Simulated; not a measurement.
## Starting-point dependence of the GW gap of NaSrYWO6 (F-43m)

One-shot GW is not self-consistent; how far does the start matter for NaSrYWO6 (F-43m)?

Method: G0W0 on several functionals, plane waves, PAW.

This is a report of a sequence of runs, with most program output left out.

In doubt: masses and optical values from hybrid runs of this build are listed as unsure, which bears on the screening that GW takes from such a start.

### Step 1. The structure

Symmetry: F-43m, No. 216, cubic system. The conventional cell has a = 8.344 Å, b = 8.344 Å, c = 8.344 Å, α = 90.00°, β = 90.00°, γ = 90.00°. Na has 12 O at 2.95 Å nearest. Nearest to Sr lie 12 O at 2.95 Å. Nearest to Y lie 6 O at 2.23 Å. Nearest to W lie 6 O at 1.95 Å. Nearest to O lie 1 W at 1.95 Å and 1 Y at 2.23 Å and 2 Sr at 2.95 Å and 2 Na at 2.95 Å. Farther neighbours and most contacts between anions are not listed.

The cell and positions are those that the Materials Project relaxed with its own functionals (PBE, PBE+U or r2SCAN), kept fixed. Spin-orbit coupling is left out unless a step names it.

### Step 2. G0W0 on LDA

Now the one-shot GW correction: screening in the RPA, then the self-energy of the levels asked for. This step takes PAW set soft_1 files.

This step: G0W0 on LDA, plane waves, PAW; PAW set soft_1.

The input, input.yaml:

```yaml
crystal:
  lattice:
    - [0.0, 4.17201834, 4.17201834]
    - [4.17201834, 0.0, 4.17201834]
    - [4.17201834, 4.17201834, 0.0]
  atoms:
    - { symbol: Na, position: [0.25, 0.25, 0.25] }
    - { symbol: Sr, position: [0.75, 0.75, 0.75] }
    - { symbol: "Y", position: [0.5, 0.5, 0.5] }
    - { symbol: W, position: [0.0, 0.0, 0.0] }
    - { symbol: O, position: [0.76666543, 0.23333457, 0.23333457] }
    - { symbol: O, position: [0.23333457, 0.76666543, 0.76666543] }
    - { symbol: O, position: [0.76666543, 0.76666543, 0.23333457] }
    - { symbol: O, position: [0.23333457, 0.23333457, 0.76666543] }
    - { symbol: O, position: [0.23333457, 0.76666543, 0.23333457] }
    - { symbol: O, position: [0.76666543, 0.23333457, 0.76666543] }
kpoints:
  mp_grid: { grid: [4, 4, 4] }
hamiltonian:
  xc: lda
  pseudopotentials: { kind: paw, paw: { folder: soft_1 }, xc_functional: pbe }
scf:
  occupations: { method: fixed }
gw:
  n_empty_bands: 796
  ecut_chi: 180.0
  qp_bands: [v3, c3]
  qp_kpoints: band_edges
  screening: { model: contour_deformation }
```

The run is started by

```bash
$ dft run input.yaml --threads 2 --pin off --max-ram 92160MiB --backend cuda --events-out ev --progress --plain --runs-dir out --devices 1 --max-vram 13GiB
```

Run time: 33 s. Hardware: 1 × NVIDIA H100 80GB HBM3 (shared by 6 runs) with 2 threads of AMD EPYC 7R13 (Zen 3), shared host; peak memory 2.6 GiB; 44 s of CPU time.

This step gave:

```
bands summed                                 : 836
RPA ε∞ on this mesh (eigenvalues)            : 4.535, 4.535, 4.535
plane waves in the screening matrix          : 821
q-points in the mesh                         : 64
G0W0 gap on the mesh                         : 3.886 eV
k of the valence top                         : 0, 0, 0
k of the conduction bottom                   : 0, -0.5, -0.5
starting gap on the mesh                     : 2.320 eV
Z at the valence top                         : 0.7166
Z at the conduction bottom                   : 0.7842
least direct G0W0 gap on the computed points : 3.908 eV
```

The gap on the mesh goes from 2.32 eV to 3.89 eV, a correction of +1.57 eV. Between the two edge states, bare exchange in place of the xc potential would open the gap by 10.46 eV, and correlation takes back 8.89 eV.

### Step 3. G0W0 on PBE

One-shot GW remembers its start. Another functional's orbitals and levels show by how much.

This step: G0W0 on PBE, plane waves, PAW; PAW set soft_1.

Changes to input.yaml since step 2:

```diff
@@ -19,4 +19,4 @@
 hamiltonian:
-  xc: lda
-  pseudopotentials: { kind: paw, paw: { folder: soft_1 }, xc_functional: pbe }
+  xc: pbe
+  pseudopotentials: { kind: paw, paw: { folder: soft_1 } }
 scf:
```

It took 32 s on 1 × NVIDIA H100 80GB HBM3 (shared by 6 runs) with 2 threads; peak memory 2.6 GiB.

This step gave:

| Quantity | Value |
| --- | --- |
| bands summed | 836 |
| RPA ε∞ on this mesh (eigenvalues) | 4.349, 4.349, 4.349 |
| plane waves in the screening matrix | 821 |
| q-points in the mesh | 64 |
| G0W0 gap on the mesh | 3.797 eV |
| k of the valence top | 0, 0, 0 |
| k of the conduction bottom | 0, -0.5, -0.5 |
| starting gap on the mesh | 2.453 eV |
| Z at the valence top | 0.7191 |
| Z at the conduction bottom | 0.7854 |
| least direct G0W0 gap on the computed points | 3.822 eV |

Against the run with 4×4×4 mesh, 796 empty bands, screening to 180 eV, PAW set soft_1 files on LDA, the gap moves by −0.09 eV, while the start moved by +0.13 eV.

### Step 4. G0W0 on HSE06

This step: G0W0 on HSE06, plane waves, PAW; PAW set soft_1.

Changes to input.yaml since step 3:

```diff
@@ -19,3 +19,3 @@
 hamiltonian:
-  xc: pbe
+  xc: hse06
   pseudopotentials: { kind: paw, paw: { folder: soft_1 } }
```

Wall time 1.7 min (1 × NVIDIA H100 80GB HBM3 (shared by 6 runs) with 2 threads); peak memory 2.8 GiB.

Numbers from this step:

```yaml
bands_summed: 836
rpa_eps_infinity_on_this_mesh_eigenvalues: 3.440, 3.440, 3.440
plane_waves_in_the_screening_matrix: 821
g0w0_gap_on_the_mesh: 4.354 eV
k_of_the_valence_top: 0, 0, 0
k_of_the_conduction_bottom: 0, -0.5, -0.5
starting_gap_on_the_mesh: 3.785 eV
least_direct_g0w0_gap_on_the_computed_points: 4.385 eV
```

Against the run with 4×4×4 mesh, 796 empty bands, screening to 180 eV, PAW set soft_1 files on PBE, the gap moves by +0.56 eV, while the start moved by +1.33 eV.

### Step 5. The starts together

All on the 4×4×4 mesh with 796 empty bands and screening to 180 eV. Times are wall times on 1 × NVIDIA H100 80GB HBM3 (shared by 6 runs) with 2 threads of AMD EPYC 7R13 (Zen 3), shared host, good to a factor of about two.

| start | starting gap (eV) | shift (eV) | G0W0 gap (eV) | RPA ε∞ (harmonic mean) | Z (valence, conduction) | time |
| --- | --- | --- | --- | --- | --- | --- |
| LDA | 2.32 | +1.57 | 3.89 | 4.54 | 0.72, 0.78 | 33 s |
| PBE | 2.45 | +1.34 | 3.80 | 4.35 | 0.72, 0.79 | 32 s |
| HSE06 | 3.79 | +0.57 | 4.35 | 3.44 | 0.76, 0.82 | 1.7 min |

How the two edges are built up, in eV (the quasiparticle level is the starting level plus Σx plus Σc less Vxc):

| run | edge | start | Σx | Σc | Vxc | Z | QP |
| --- | --- | --- | --- | --- | --- | --- | --- |
| LDA | valence top | 6.89 | -25.67 | 4.34 | -20.79 | 0.72 | 6.35 |
| LDA | conduction bottom | 9.21 | -13.22 | -4.55 | -18.80 | 0.78 | 10.23 |
| PBE | valence top | 7.28 | -25.76 | 4.41 | -20.68 | 0.72 | 6.61 |
| PBE | conduction bottom | 9.74 | -13.33 | -4.45 | -18.45 | 0.79 | 10.41 |
| HSE06 | valence top | 6.23 | -25.78 | 3.94 | -21.77 | 0.76 | 6.16 |
| HSE06 | conduction bottom | 10.01 | -13.01 | -4.29 | -17.79 | 0.82 | 10.51 |

For a hybrid start, Vxc holds its share of exact exchange.

### Step 6. Outcome

```json
{
 "G0W0@LDA": "3.89 eV (start 2.32 eV)",
 "G0W0@PBE": "3.80 eV (start 2.45 eV)",
 "G0W0@HSE06": "4.35 eV (start 3.79 eV)",
 "known limits": "not at the basis limit; no spin-orbit coupling"
}
```

The starting gaps span 1.47 eV and the G0W0 gaps 0.56 eV. Between LDA and HSE06, 0.47 eV of the 1.47 eV survives, 32 %. The order is not kept throughout: PBE starts 0.13 eV above LDA and ends 0.09 eV below it, so orbitals matter beside the gap. HSE06 screens less than LDA (ε∞ 3.44 against 4.54). Of the 0.47 eV by which its G0W0 gap is higher, the correlation part gives +0.66 eV, and exchange with the one-particle terms, which follow the orbitals, −0.19 eV. The smallest correction, +0.57 eV, is on HSE06, the start nearest to reproducing itself. Bands and cutoff are finite, so the gap is not at the basis limit. The miss can reach some tenths of an eV and take either sign; the mesh is an error of its own. The many-body steps are scalar-relativistic: spin-orbit coupling is not in them.

[Paths, hosts, dates, memory and timing lines, banners, echoed tables and standing remarks are left out of the program output.]

[Logs are printed without paths, hosts, clocks, repeated set-up lines and the standing remarks that a program may print on its own settings, such as how far it seeks lower states.]

[Runs of the session that timed out or met a known fault of the program may be left out.]

[Cells called generated may have been cut or substituted from an entry of the Crystallography Open Database or the Materials Project.]

[Hosts, paths, dates, database ids (printed as entryN), source tags and the programs' standing remarks are cut or masked in the printed files.]
